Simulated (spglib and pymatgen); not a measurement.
## K₂RbLaV₂O₈ in P-3m1

Space group P-3m1 (No. 164); a = b = 6.191 Å, c = 7.971 Å, α = β = 90.00°, γ = 120.00°

```csv
atom,site,symmetry,x,y,z
K,2d,3m.,0.6667,0.3333,0.2922
Rb,1a,-3m.,0.0000,0.0000,0.0000
La,1b,-3m.,0.0000,0.0000,0.5000
V,2d,3m.,0.3333,0.6667,0.2437
O,2d,3m.,0.3333,0.6667,0.0315
O,6i,.m.,0.1788,0.3576,0.3207
```

Question: Generate every atomic position in the conventional cell.

Answer: 14 atoms, in fractional coordinates:

| atom | x | y | z |
|---|---|---|---|
| K | 0.3333 | 0.6667 | 0.7078 |
| K | 0.6667 | 0.3333 | 0.2922 |
| Rb | 0.0000 | 0.0000 | 0.0000 |
| La | 0.0000 | 0.0000 | 0.5000 |
| V | 0.3333 | 0.6667 | 0.2437 |
| V | 0.6667 | 0.3333 | 0.7563 |
| O | 0.3333 | 0.6667 | 0.0315 |
| O | 0.6667 | 0.3333 | 0.9685 |
| O | 0.1788 | 0.3576 | 0.3207 |
| O | 0.1788 | 0.8212 | 0.3207 |
| O | 0.3576 | 0.1788 | 0.6793 |
| O | 0.6424 | 0.8212 | 0.3207 |
| O | 0.8212 | 0.1788 | 0.6793 |
| O | 0.8212 | 0.6424 | 0.6793 |

Coordinates from mp-1211738 of the Materials Project (computed, not measured). (spglib and pymatgen; tolerance 0.01 Å.)
